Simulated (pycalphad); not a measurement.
All values are pycalphad results on the COST 507 light-alloy database (1999) (1 atm), not direct measurements. These are 1990s assessments: newer ones move some temperatures and phases. Diffusion is slow at the low end, where real alloys seldom reach equilibrium.

**Cu-83.85Cr (at.%): equilibrium cooling sequence**

```json
[
 {"T (K)": "1999.3", "phases above": "LIQUID", "phases below": "BCC_A2 + LIQUID"},
 {"T (K)": "1347.9", "phases above": "BCC_A2 + LIQUID", "phases below": "BCC_A2 + FCC_A1"}
]
```

Changes were sought between steps of 75 K, so a narrower field can be missed.

FCC_A1 is fcc; BCC_A2 is bcc.
